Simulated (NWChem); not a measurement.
C₂H₅ClGe; SMILES [C]([GeH3])(=C)Cl

Program: NWChem. Coordinates come from a PBE0/def2-SVP optimisation. Total energies compare along this basis series because the functional is fixed.

```json
[
 {"level": "TPSS/pcseg-1", "basis functions": "98", "energy (Ha)": "-2616.1328", "highest occupied level (eV)": "-6.53", "orbital gap (eV)": "5.12", "dipole (D)": "1.47"},
 {"level": "TPSS/aug-pcseg-1", "basis functions": "154", "energy (Ha)": "-2616.1377", "highest occupied level (eV)": "-6.51", "orbital gap (eV)": "5.04", "dipole (D)": "1.42"},
 {"level": "TPSS/pcseg-2", "basis functions": "207", "energy (Ha)": "-2616.4910", "highest occupied level (eV)": "-6.51", "orbital gap (eV)": "5.03", "dipole (D)": "1.38"},
 {"level": "TPSS/STO-3G", "basis functions": "42", "energy (Ha)": "-2586.5276", "highest occupied level (eV)": "-3.46", "orbital gap (eV)": "5.30", "dipole (D)": "2.07"},
 {"level": "TPSS/def2-SVP", "basis functions": "103", "energy (Ha)": "-2615.9415", "highest occupied level (eV)": "-6.36", "orbital gap (eV)": "5.12", "dipole (D)": "1.27"}
]
```
